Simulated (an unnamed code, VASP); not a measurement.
# TaTe: VASP beside the unnamed code, part 2 of 2

One calculation is typed for both programs; each brings its own data sets. How far apart do they land? The cell is generated by rule, not measured, and may not be a known phase. Of the first pair: The cell is taken from a series of runs on this material, whose earlier steps may have relaxed, scaled, displaced or heated it; both programs get it as it stands.

VASP 6.6.1 and the unnamed code.

So far: The starting structure; VASP: relaxation of cell and atoms, PBEsol, pair 1; the unnamed code: relaxation of cell and atoms, PBEsol, pair 1; Comparison.

## Step 5: VASP: relaxation of cell and atoms, PBEsol, pair 2

Level of this step: PBEsol; plane waves and PAW (Ta_pv, Te); invented cell (VASP).

The relaxed volume is the usual yardstick between codes: in a stiff, nearly cubic crystal its relative difference is about their pressure difference at one cell divided by the bulk modulus. Its start cell is another than that of the pair before, and may be another structure of the material.

INCAR

```
SYSTEM = TaTe
PREC = Accurate
ENCUT = 500
EDIFF = 1E-07
NELM = 120
ISMEAR = 0
SIGMA = 0.1
LREAL = .FALSE.
ALGO = Normal
GGA = PS
NBANDS = 14
LASPH = .TRUE.
LORBIT = 11
LWAVE = .FALSE.
LCHARG = .FALSE.
ISIF = 3
IBRION = 2
NSW = 80
EDIFFG = -0.005
GGA_COMPAT = .FALSE.
NELMIN = 4
```

POSCAR

```
TaTe
1.0
   -2.8123063076      0.0000000000      2.8123063076
    0.0000000000      2.8123063076      2.8123063076
   -2.8123063076      2.8123063076      0.0000000000
Ta Te
1 1
Direct
    0.0000000000      0.0000000000      0.0000000000
    0.5000000000      0.5000000000      0.5000000000
```

KPOINTS

```
Automatic mesh
0
Gamma
8 8 8
0 0 0
```

The projector-augmented-wave data sets are Ta_pv and Te (PBE family, release 64).

Started as:

```sh
$ mpirun -np 1 vasp_std
```

Numbers of over 12 decimals in the logs are rounded to 6 here.

The program printed:

```text
[banner, memory and clock lines left out]
running    1 mpi-ranks, on    1 nodes
[...]
[... a notice as in an earlier step ...]

 LDA part: xc-table for (Slater+PW92), standard interpolation
 POSCAR, INCAR and KPOINTS ok, starting setup
[...]
entering main loop
       N       E                     dE             d eps       ncg     rms          rms(c)
DAV:   1     0.904412443475E+02    0.90441E+02   -0.80356E+03   820   0.104E+03
DAV:   2    -0.120185121556E+02   -0.10246E+03   -0.98626E+02  1058   0.257E+02
DAV:   3    -0.150137657769E+02   -0.29953E+01   -0.29360E+01   992   0.398E+01
DAV:   4    -0.150476772524E+02   -0.33911E-01   -0.33858E-01   994   0.468E+00
[...]
DAV:  11    -0.145527903963E+02    0.19517E-05   -0.48535E-06  1052   0.210E-02    0.111E-02
DAV:  12    -0.145527897698E+02    0.62656E-06   -0.42593E-07   926   0.454E-03    0.493E-04
DAV:  13    -0.145527898290E+02   -0.59229E-07   -0.28068E-08   610   0.123E-03
   1 F= -.14552790E+02 E0= -.14542115E+02  d E =-.145528E+02
[...]
DAV:   4    -0.145527873434E+02    0.13078E-05   -0.29644E-06   944   0.133E-02    0.398E-03
DAV:   5    -0.145527872152E+02    0.12819E-06   -0.86889E-08   662   0.262E-03    0.187E-03
DAV:   6    -0.145527871155E+02    0.99708E-07   -0.33427E-08   454   0.156E-03
   2 F= -.14552787E+02 E0= -.14542099E+02  d E =0.271352E-05
 trial-energy change:    0.000003  1 .order    0.000002   -0.000009    0.000013
 step:   0.3589(harm=  0.4184)  dis= 0.00000  next Energy=   -14.552791 (dE=-0.159E-05)
[...]
N       E                     dE             d eps       ncg     rms          rms(c)
DAV:   1    -0.145528146636E+02   -0.27448E-04   -0.63284E-04   848   0.258E-01    0.364E-02
DAV:   2    -0.145527946841E+02    0.19980E-04   -0.39875E-05   890   0.552E-02    0.117E-02
DAV:   3    -0.145527913740E+02    0.33101E-05   -0.53040E-06   938   0.184E-02    0.400E-03
DAV:   4    -0.145527911806E+02    0.19339E-06   -0.12125E-06   944   0.851E-03    0.254E-03
DAV:   5    -0.145527912987E+02   -0.11807E-06   -0.34534E-08   466   0.167E-03    0.119E-03
DAV:   6    -0.145527913768E+02   -0.78074E-07   -0.14173E-08   454   0.102E-03
   3 F= -.14552791E+02 E0= -.14542112E+02  d E =-.154778E-05
[...]
reached required accuracy - stopping structural energy minimisation
```

From OUTCAR (step 5):

```text
  Total        0.0015683      0.0015683      0.0015683      0.0000000     -0.0000000      0.0000000
  in kB        0.0564657      0.0564657      0.0564657      0.0000000     -0.0000000      0.0000000
  external PRESSURE =       0.0564657 kB  Pullay stress =       0.0000000 kB

 POSITION                                       TOTAL-FORCE (eV/Angst)
 -----------------------------------------------------------------------------------
     -0.00000      0.00000      0.00000         0.000000      0.000000     -0.000000
     -2.81258      2.81258      2.81258         0.000000      0.000000      0.000000
 -----------------------------------------------------------------------------------
    total drift:                               -0.000000     -0.000000      0.000000

  FREE ENERGIE OF THE ION-ELECTRON SYSTEM (eV)
  ---------------------------------------------------
  free  energy   TOTEN  =       -14.5527913768 eV

  energy  without entropy=      -14.5314323928  energy(sigma->0) =      -14.54211188

[... 1 part as in an earlier step ...]

[... 3 further parts left out ...]
[key lines of the parts left out:]
E-fermi :   8.5726
```

## Step 6: unnamed code: relaxation of cell and atoms, PBEsol, pair 2

Its own start cell and the same functional, mesh and smearing now go to the unnamed code, which takes its cutoff from its data sets.

The two relaxations start from unlike cells of this crystal, so only their ends are compared.

input.yaml

```yaml
crystal:
  lattice:
    - [-2.44133, 0.0, 2.44133]
    - [0.0, 2.44133, 2.44133]
    - [-2.44133, 2.44133, 0.0]
  atoms:
    - { symbol: Ta, position: [0.0, 0.0, 0.0] }
    - { symbol: Te, position: [0.5, 0.5, 0.5] }
kpoints:
  mp_grid: { grid: [8, 8, 8] }
hamiltonian:
  xc: pbesol
scf:
  occupations: { method: gaussian, width: 0.1 }
output:
  forces: true
  stress: true
  eigenvalues: true
relax:
  adjacent_minimum: "off"
  f_tol: 0.05
  max_steps: 80
  cell: { stress_tol: 0.5 }
```

Started as:

```sh
$ dft run input.yaml --threads 2 --pin off --max-ram 5120MiB --backend cpu --events-out ev --progress --plain --runs-dir out
```

The program printed:

```text
[...]
Crystal: 2 atoms, lattice volume = 29.101 Å³
Basis set: ecut = 420 eV, 537 PW (Γ), exchange–correlation on 48×48×48 points (8 copies of the dense FFT grid, shifted against one another)
Bands: 19, of which v1, the nominal top of the filled ones, is band 15 counted from 1 (14 counted from 0)
Symmetry: 48 space group operations
[...]
k-points: 29 of 512
[...]
k-point 28: bands = [... 11 lower, 10.4978, 10.4978, 15.9068, 16.0183, 16.0183, 17.2599, 17.8618, 22.6766]
--- Relaxed structure (7 steps of the walk, 7 accepted, 2 SCFs on fresh bases) ---
[...]
cell:  # Å, volume = 44.3921 Å³
    - [-2.810338, 0, 2.810338]
    - [0, 2.810338, 2.810338]
    - [-2.810338, 2.810338, 0]
  atoms:
    - { symbol: Ta, position: [0, 0, 0] }
    - { symbol: Te, position: [0.5, 0.5, 0.5] }
[key lines of the parts left out:]
SCF converged after 4 iterations
Free energy (F): -16706.491729 eV
Fermi energy:    16.087257 eV
P = ⅓ Tr σ = 0.0875 GPa (0.875 kbar)
```

Elapsed: 4.6 s, on 2 threads of Intel Xeon Platinum 8488C (Sapphire Rapids), shared host; peak memory 0.39 GiB.

## Step 7: Differences

What differs besides the data sets and the points named for the pairs above, as far as they apply: the data sets hold 29 valence electrons in the unnamed code (on its default PAW (the set named soft_2) files) and 17 in VASP. Total energies have different zeros and are not compared.

Compared:

| quantity | unnamed code | VASP | difference |
| --- | --- | --- | --- |
| volume (Å³) | 44.39 | 44.50 | -0.24 % |
| edge a after relaxation, in the typed setting (Å) | 3.974 | 3.978 | -0.08 % |

## Step 8: What came out

```
difference in volume (relaxation of cell and atoms, PBEsol, pair 1) : -0.21 %
difference in volume (relaxation of cell and atoms, PBEsol, pair 2) : -0.24 %
```

**Reading.** The difference in volume is -0.24 % (relaxation of cell and atoms, PBEsol, pair 2), within the 1.2 % picked in this series as the mark of a large difference, as far as the stopping tolerances let one tell. The data sets hold unlike numbers of valence electrons (29 in the unnamed code and 17 in VASP), so part of the differences may come from the potentials. How closely two codes agree says nothing of how well the functional describes the real material.

[Lines on the potential files, build, host, timing and source positions are cut from VASP's logs without a mark.]

[Logs are printed without paths, hosts, clocks, repeated set-up lines and the standing remarks that a program may print on its own settings, such as how far it seeks lower states.]

[Hosts, paths, dates, database ids (printed as entryN), source tags and the programs' standing remarks are cut or masked in the printed files.]

[VASP runs that did not converge can be left out without a line of their own.]
